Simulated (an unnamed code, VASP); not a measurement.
# Ta2WCS2Cl2 (2H-WS2 under Ta2CCl2 MXene, AA) in two plane-wave programs, part 2 of 2

Wanted: the spread between two codes on one cell, functional and k mesh. The structure shown is the start of the unnamed-code relaxation below; VASP solves that cell, so the two are compared at the walk's first step.

VASP 6.6.1 and the unnamed code.

So far: The starting structure; the unnamed code: relaxation, PBE with D3(BJ).

**3. VASP: single point, PBE with D3(BJ), start cell**

Level of this step: PBE with D3(BJ), no spin polarisation; plane waves and PAW (S, W, Cl, Ta_pv, C) (VASP).

The same cell, functional, mesh and smearing now go to VASP, with its own data sets.

Lines of VASP's logs that name or quote its potential files are left out.

Input file INCAR:

```
SYSTEM = Ta2WCS2Cl2
PREC = Accurate
ENCUT = 520
EDIFF = 1E-06
NELM = 120
ISMEAR = -1
SIGMA = 0.05
LREAL = .FALSE.
ALGO = Normal
GGA = PE
IVDW = 12
NBANDS = 37
LASPH = .TRUE.
LORBIT = 11
LWAVE = .FALSE.
LCHARG = .FALSE.
ISIF = 2
LDIPOL = .TRUE.
IDIPOL = 3
DIPOL = 0.5 0.5 0.507
LVHAR = .TRUE.
GGA_COMPAT = .FALSE.
NELMDL = -8
KPAR = 2
```

Input file POSCAR:

```
Ta2WCS2Cl2
1.0
    3.2030400000      0.0000000000      0.0000000000
   -1.6015200000      2.7739140000      0.0000000000
    0.0000000000      0.0000000000     56.1547460000
S W Cl Ta C
2 1 2 2 1
Direct
    0.3333333333      0.6666666667      0.3882129571
    0.3333333333      0.6666666667      0.4501065680
    0.0000000000      0.0000000000      0.4191597626
    0.3333333333      0.6666666667      0.5044207661
    0.6666666667      0.3333333333      0.6117870429
    0.6666666667      0.3333333333      0.5354357404
    0.3333333333      0.6666666667      0.5807720865
    0.0000000000      0.0000000000      0.5581039045
```

Input file KPOINTS:

```
Automatic mesh
0
Gamma
12 12 1
0 0 0
```

The projector-augmented-wave data sets are S, W, Cl, Ta_pv and C (PBE family, release 64).

Started as:

```sh
$ mpirun -np 2 vasp_std
```

Numbers of over 12 decimals in the logs are rounded to 6 here.

Log:

```text
[banner, memory and clock lines left out]
running    2 mpi-ranks, on    1 nodes
 distrk:  each k-point on    1 cores,    2 groups
 distr:  one band on    1 cores,    1 groups

 POSCAR found type information on POSCAR S W ClTaC
 POSCAR found :  5 types and       8 ions
 LDA part: xc-table for (Slater+PW92), standard interpolation
|                                                                             |
|           W    W    AA    RRRRR   N    N  II  N    N   GGGG   !!!           |
|           W    W   A  A   R    R  NN   N  II  NN   N  G    G  !!!           |
|           W    W  A    A  R    R  N N  N  II  N N  N  G       !!!           |
|           W WW W  AAAAAA  RRRRR   N  N N  II  N  N N  G  GGG   !            |
|           WW  WW  A    A  R   R   N   NN  II  N   NN  G    G                |
|           W    W  A    A  R    R  N    N  II  N    N   GGGG   !!!           |
|                                                                             |
|     One of the lattice vectors is very long (>50 A), but AMIN is rather     |
|     large. This can spoil convergence since charge sloshing might occur     |
|     along the long lattice vector. If problems with convergence are         |
|     observed, try to decrease AMIN to a smaller value (e.g. 0.01).          |
|     Note: This warning only applies if the self-consistency cycle is        |
|     used.                                                                   |
|                                                                             |

 POSCAR, INCAR and KPOINTS ok, starting setup
 FFT: planning ... GRIDC
 FFT: planning ... GRID_SOFT
 FFT: planning ... GRID
 WAVECAR not read
 entering main loop
       N       E                     dE             d eps       ncg     rms          rms(c)
DAV:   1     0.463687671852E+03    0.46369E+03   -0.25127E+04  1670   0.121E+03
DAV:   2    -0.716385315421E+01   -0.47085E+03   -0.46098E+03  2026   0.261E+02
DAV:   3    -0.680612496350E+02   -0.60897E+02   -0.60258E+02  1686   0.928E+01
DAV:   4    -0.702122450327E+02   -0.21510E+01   -0.21304E+01  1919   0.192E+01
DAV:   5    -0.702854786637E+02   -0.73234E-01   -0.73023E-01  1916   0.337E+00
DAV:   6    -0.702881113633E+02   -0.26327E-02   -0.26305E-02  1972   0.642E-01
DAV:   7    -0.702882256713E+02   -0.11431E-03   -0.11426E-03  1972   0.121E-01
DAV:   8    -0.702882313720E+02   -0.57007E-05   -0.56988E-05  1764   0.244E-02    0.358E+01
DAV:   9    -0.642250362962E+02    0.60632E+01   -0.42897E+01  1976   0.264E+01    0.164E+01
DAV:  10    -0.176292038908E+03   -0.11207E+03   -0.77971E+02  2397   0.641E+01    0.591E+01
DAV:  11    -0.633783376671E+02    0.11291E+03   -0.29875E+02  2168   0.382E+01    0.164E+01
DAV:  12    -0.714000205005E+02   -0.80217E+01   -0.37681E+02  2034   0.315E+01    0.144E+01
DAV:  13    -0.646213074466E+02    0.67787E+01   -0.75752E+01  1799   0.254E+01    0.626E+00
DAV:  14    -0.632292606499E+02    0.13920E+01   -0.86654E+00  1893   0.104E+01    0.414E+00
[...]
DAV:  35    -0.632165512446E+02   -0.14038E-04   -0.10329E-05  1573   0.113E-02    0.219E-02
DAV:  36    -0.632165629418E+02   -0.11697E-04   -0.35893E-06  1513   0.792E-03    0.174E-02
DAV:  37    -0.632165723085E+02   -0.93667E-05   -0.40638E-06  1444   0.722E-03    0.110E-02
DAV:  38    -0.632165748721E+02   -0.25636E-05   -0.87433E-07  1123   0.382E-03    0.845E-03
DAV:  39    -0.632165760444E+02   -0.11723E-05   -0.20956E-07   893   0.217E-03    0.752E-03
DAV:  40    -0.632165770745E+02   -0.10301E-05   -0.27992E-07   878   0.212E-03    0.631E-03
DAV:  41    -0.632165788300E+02   -0.17554E-05   -0.40490E-07  1052   0.259E-03    0.467E-03
DAV:  42    -0.632165793024E+02   -0.47248E-06   -0.18451E-07   868   0.163E-03
   1 F= -.65949868E+02 E0= -.65935779E+02  d E =-.281785E-01
```

OUTCAR, selected parts (step 3):

```text
ion  position               nearest neighbor table
   1  0.333  0.667  0.388-   3 2.54   3 2.54   3 2.54
   2  0.333  0.667  0.450-   3 2.54   3 2.54   3 2.54
   3  0.000  0.000  0.419-   2 2.54   2 2.54   2 2.54   1 2.54   1 2.54   1 2.54
   4  0.333  0.667  0.504-   6 2.54   6 2.54   6 2.54
   5  0.667  0.333  0.612-   7 2.54   7 2.54   7 2.54
   6  0.667  0.333  0.535-   8 2.25   8 2.25   8 2.25   4 2.54   4 2.54   4 2.54   7 3.15   7 3.15
                             7 3.15
   7  0.333  0.667  0.581-   8 2.25   8 2.25   8 2.25   5 2.54   5 2.54   5 2.54   6 3.15   6 3.15
                             6 3.15
   8  0.000  0.000  0.558-   6 2.25   6 2.25   6 2.25   7 2.25   7 2.25   7 2.25

  LATTYP: Found a hexagonal cell.
 ALAT       =     3.2030400000
 C/A-ratio  =    17.5317030071

 Subroutine GETGRP returns: Found  6 space group operations
 (whereof  6 operations were pure point group operations)

The static configuration has the point symmetry C_3v.

 Found     19 irreducible k-points:

   k-points           NKPTS =     19   k-points in BZ     NKDIM =     19   number of bands    NBANDS=     37

   dimension x,y,z NGX =    24 NGY =   24 NGZ =  420
   dimension x,y,z NGXF=    48 NGYF=   48 NGZF=  840

   ENCUT  =  520.0 eV  38.22 Ry    6.18 a.u.   5.96  5.96104.41*2*pi/ulx,y,z

   NELECT =      58.0000    total number of electrons

 k-points in reciprocal lattice and weights: Automatic mesh
   0.00000000  0.00000000  0.00000000       0.007
   0.08333333  0.00000000  0.00000000       0.042
   0.16666667  0.00000000  0.00000000       0.042
   0.25000000  0.00000000  0.00000000       0.042
   0.33333333  0.00000000  0.00000000       0.042
   0.41666667  0.00000000  0.00000000       0.042
   0.50000000  0.00000000  0.00000000       0.021
   0.08333333  0.08333333  0.00000000       0.042
   0.16666667  0.08333333  0.00000000       0.083
[...]
0.33333333  0.25000000  0.00000000       0.083
   0.33333333  0.33333333  0.00000000       0.014

 dipolmoment           0.000000      0.000000     -0.059765 electrons x Angstroem

 average (electrostatic) potential at core
       1 -93.4761       2 -93.5088       3 -48.1252       4 -99.3651       5 -99.4442
       6 -45.1223       7 -45.1060       8 -56.6289

 E-fermi :  -0.8008

 k-point     1 :       0.0000    0.0000    0.0000
  band No.  band energies     occupation
    ...
     26      -3.0230      2.00000
     27      -2.8778      2.00000
     28      -2.4910      2.00000
     29      -2.0622      2.00000
     30      -2.0622      2.00000
     31      -0.0447      0.00000
     32      -0.0447      0.00000
     33      -0.0294      0.00000
     34      -0.0294      0.00000
     35       0.0895      0.00000
    ...

 k-point     2 :       0.0833    0.0000    0.0000
  band No.  band energies     occupation
    ...
     26      -3.1304      2.00000
     27      -2.8101      2.00000
     28      -2.5050      2.00000
     29      -2.1733      2.00000
     30      -1.8736      2.00000
     31      -0.2724      0.00005
     32      -0.0866      0.00000
     33      -0.0495      0.00000
     34       0.1347      0.00000
     35       0.1796      0.00000
    ...

 k-point     3 :       0.1667    0.0000    0.0000
  band No.  band energies     occupation
    ...
     26      -3.4829      2.00000
     27      -3.1062      2.00000
     28      -2.7471      2.00000
     29      -1.9418      2.00000
     30      -1.3827      1.99998
     31      -0.5398      0.01076
     32      -0.2613      0.00004
     33      -0.1005      0.00000
     34       0.0697      0.00000
     35       0.1911      0.00000
    ...

 Edisp (eV)   -2.73329

  Total      -5.38705    -5.38705   -12.52580     0.00000     0.00000     0.00000
  in kB     -17.29895   -17.29895   -40.22297     0.00000     0.00000     0.00000
  external pressure =      -24.94 kB  Pullay stress =        0.00 kB

  energy-cutoff  :      520.00
  volume of cell :      498.93
      direct lattice vectors                 reciprocal lattice vectors
     3.203040000  0.000000000  0.000000000     0.312203407  0.180250722  0.000000000
    -1.601520000  2.773914000  0.000000000     0.000000000  0.360501443  0.000000000
     0.000000000  0.000000000 56.154746000     0.000000000  0.000000000  0.017807934

 POSITION                                       TOTAL-FORCE (eV/Angst)
 -----------------------------------------------------------------------------------
     -0.00000      1.84928     21.80000        -0.000000      0.000000      2.814397
     -0.00000      1.84928     25.27562        -0.000000      0.000000     -3.080833
      0.00000      0.00000     23.53781         0.000000      0.000000     -0.056430
     -0.00000      1.84928     28.32562         0.000000      0.000000     -0.558964
      1.60152      0.92464     34.35475         0.000000     -0.000000      1.060821
      1.60152      0.92464     30.06726        -0.000000      0.000000      3.688577
     -0.00000      1.84928     32.61311         0.000000      0.000000     -3.865513
      0.00000      0.00000     31.34018         0.000000     -0.000000     -0.002054
 -----------------------------------------------------------------------------------
    total drift:                                0.000000     -0.000000     -0.000732

  FREE ENERGIE OF THE ION-ELECTRON SYSTEM (eV)
  ---------------------------------------------------
  free  energy   TOTEN  =       -65.9498680004 eV

  energy  without entropy=      -65.9216894624  energy(sigma->0) =      -65.93577873

 vacuum level on the upper side and lower side of the slab         2.352         3.570

 total charge
# of ion       s       p       d       tot
------------------------------------------
    1        1.365   2.279   0.000   3.644
    2        1.366   2.294   0.000   3.659
    3        0.503   0.574   3.960   5.037
    4        1.611   3.533   0.000   5.144
    5        1.605   3.545   0.000   5.150
    6        0.268   6.178   2.406   8.852
    7        0.267   6.176   2.415   8.858
    8        0.854   1.533   0.000   2.388
--------------------------------------------------
tot          7.838  26.112   8.781  42.731

[... 3 further parts left out ...]
```

This run has no spin polarisation, so a moment on W, if there is one, isn't seen.

**4. Side by side**

Known differences besides the potentials themselves: the unnamed code cuts the interaction across the vacuum, VASP repeats the sheet with a dipole correction (LDIPOL); the data sets hold 70 valence electrons in the unnamed code (on its default PAW (the set named soft_2) files) and 58 in VASP; the cutoff is 420 eV in the unnamed code and 520 eV in VASP. Total energies have different zeros and are not compared.

Forces (eV/Å; atoms numbered as in POSCAR):

```
atom       unnamed x, y, z          VASP x, y, z
  S1   0.000, 0.000, 2.725   0.000, 0.000, 2.814
  S2  0.000, 0.000, -2.995  0.000, 0.000, -3.081
  W3  0.000, 0.000, -0.053  0.000, 0.000, -0.056
 Cl4  0.000, 0.000, -0.530  0.000, 0.000, -0.559
 Cl5   0.000, 0.000, 1.029   0.000, 0.000, 1.061
 Ta6   0.000, 0.000, 3.661   0.000, 0.000, 3.689
 Ta7  0.000, 0.000, -3.834  0.000, 0.000, -3.866
  C8  0.000, 0.000, -0.003  0.000, 0.000, -0.002
```

The forces differ by 28 meV/Å r.m.s., which is 2.0 % of the r.m.s. force of 1.405 eV/Å (both taken over all components). Where the cell holds vacuum, a pressure given here is an average over it and none of the material.

**5. Summary of results**

```json
{
  "r.m.s. force difference (single point, PBE with D3(BJ), start cell)": "2.0 % of the r.m.s. force"
}
```

**Reading.** The r.m.s. force difference is 2.0 % of the r.m.s. force (single point, PBE with D3(BJ), start cell), within the 3 % picked in this series as the mark of a large difference. The data sets hold unlike numbers of valence electrons (70 in the unnamed code and 58 in VASP), so part of the differences may come from the potentials. How closely two codes agree says nothing of how well the functional describes the real material.

[Lines on the potential files, build, host, timing and source positions are cut from VASP's logs without a mark.]

[Logs are printed without paths, hosts, clocks, repeated set-up lines and the standing remarks that a program may print on its own settings, such as how far it seeks lower states.]

[Hosts, paths, dates, database ids (printed as entryN), source tags and the programs' standing remarks are cut or masked in the printed files.]

[VASP runs that did not converge can be left out without a line of their own.]
